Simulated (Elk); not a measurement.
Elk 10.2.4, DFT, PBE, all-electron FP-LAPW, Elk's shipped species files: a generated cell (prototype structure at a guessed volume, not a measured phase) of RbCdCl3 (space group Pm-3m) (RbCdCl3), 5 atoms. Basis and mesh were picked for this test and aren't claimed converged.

* **cell**: 5.07, 5.07, 5.07 Å; 90, 90, 90°
* **task**: ground state
* **xctype**: 20
* **swidth**: 0.001 Hartree
* **k mesh (ngridk)**: 4×4×4
* **maxscl**: 100
* **rgkmax**: 7 (default)
* **empty states an atom (nempty)**: 4 (default)
* **epspot (Hartree)**: 1e-06 (default)
* **epsengy (Hartree)**: 0.0001 (default)
* **k-points after symmetry**: 10
* **largest matrix size**: 472
* **valence states**: 44

Settings of this run: mixtype = 3, mixsdb = 5, broydpm = [0.4, 0.15], tefvit = true; 4 threads, 1 BLAS thread.

```
loop  total energy (Hartree)  RMS change in potential
----  ----------------------  -----------------------
1             -9843.94035846                        -
2             -9994.38595391             0.5013399619
3             -9970.32569700             0.3326185046
4             -9962.43116286             0.2603645465
5             -9962.09221528             0.2166253224
6             -9957.70430407             0.2120796700
7             -9951.78714114             0.2078696137
8             -9926.98365105             0.2814568825
9             -9948.50817037         0.9617222953E-01
10            -9961.66826107         0.2371628321E-01
11            -9962.21480943         0.1094446286E-01
12            -9961.56028142         0.6780120710E-02
13            -9962.62497947         0.2623625245E-02
14            -9962.32486976         0.2279985662E-02
…                          …                        …
51            -9962.68306916         0.9699502488E-03
52            -9962.65754730         0.7624816000E-03
53            -9962.65601162         0.9203239771E-03
54            -9962.69309302         0.1201393397E-02
55            -9962.68421970         0.1125858215E-02
56            -9962.62806406         0.7883941236E-03
57            -9962.60749714         0.6942278520E-03
58            -9962.61150162         0.7705433274E-03
…                          …                        …
93            -9962.54756109         0.1122765900E-03
94            -9962.55034710         0.1200995657E-03
95            -9962.54959951         0.7232011818E-04
96            -9962.54809720         0.7279435567E-04
97            -9962.54390688         0.6080076633E-04
98            -9962.54221560         0.3729500510E-04
99            -9962.54935770         0.7663624671E-04
100           -9962.54592512                        -
```

The run ended without self-consistency in 100 loops.

**Question.** Which change of settings makes this cycle converge?

**Answer.** One answer among several that fit: tefvit = false (default) (15 self-consistent loops), all else kept. Counts are of single runs.
